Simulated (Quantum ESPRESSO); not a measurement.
**Quadrupole interaction in InN**

```yaml
crystal:
  lattice:
    - [3.55062, 0.00000, 0.00000]
    - [-1.77531, 3.07493, 0.00000]
    - [0.00000, 0.00000, 5.73256]
  atoms:
    - { symbol: In, position: [0.66667, 0.33333, 0.50048] }
    - { symbol: In, position: [0.33333, 0.66667, 0.00048] }
    - { symbol: N, position: [0.66667, 0.33333, 0.87952] }
    - { symbol: N, position: [0.33333, 0.66667, 0.37952] }
```
The cell comes from the Materials Project (a computed structure). It is InN in P6₃mc. Stability against distortions was not tested.

Computed: field gradients by PBE PAW (JTH datasets; density from pw.x of a modified build of Quantum ESPRESSO, gradients reconstructed from it by a script), 25 Ha, k-mesh 13×13×7 through Γ.

| site | site symmetry | Vzz (10²¹ V/m²) | η_Q | ∣C_Q∣ (MHz) |
|---|---|---|---|---|
| In (atoms 1, 2) | 3m | 1.03 | 0.00 | 19.1 (¹¹⁵In) |
| N (atoms 3, 4) | 3m | under 0.2 | – | under 0.096 (¹⁴N) |

Quadrupole moments taken as inputs (sizes, barn, from the tables of PySCF and pymatgen): ¹¹⁵In 0.77, ¹⁴N 0.0204.

Principal values are ordered |Vxx| ≤ |Vyy| ≤ |Vzz|, η = (Vxx − Vyy)/Vzz, and C_Q = eQVzz/h is given by its size. Cores are frozen. Against all-electron runs on small test molecules, this scheme's |Vzz| missed by −17 % on In. Spin–orbit coupling is left out, a limit on In.
